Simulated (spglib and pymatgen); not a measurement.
```
CELL_PARAMETERS angstrom
      6.96186     0.00000     0.00000
     -3.48093     6.02915     0.00000
      0.00000     0.00000     3.46499
ATOMIC_POSITIONS crystal
  Sc 0.40051 0.40051 0.00000
  Sc 0.00000 0.59949 0.00000
  Sc 0.59949 0.00000 0.00000
  Ge 0.66667 0.33333 0.50000
  Ge 0.33333 0.66667 0.50000
  Ge 0.00000 0.00000 0.00000
  Ru 0.00000 0.25240 0.50000
  Ru 0.25240 0.00000 0.50000
  Ru 0.74760 0.74760 0.50000
```

Problem. Give it as an XYZ file.

Solution. 
```xyz
9
Lattice="6.9619 0.0000 0.0000 -3.4809 6.0291 0.0000 0.0000 0.0000 3.4650" Properties=species:S:1:pos:R:3 pbc="T T T"
Sc     1.3941     2.4147     0.0000
Sc    -2.0868     3.6144     0.0000
Sc     4.1736     0.0000     0.0000
Ge     3.4809     2.0097     1.7325
Ge     0.0000     4.0194     1.7325
Ge     0.0000     0.0000     0.0000
Ru    -0.8786     1.5218     1.7325
Ru     1.7572     0.0000     1.7325
Ru     2.6023     4.5074     1.7325
```

Coordinates from mp-9223 of the Materials Project (computed, not measured). Worked out with spglib and pymatgen to 0.01 Å.
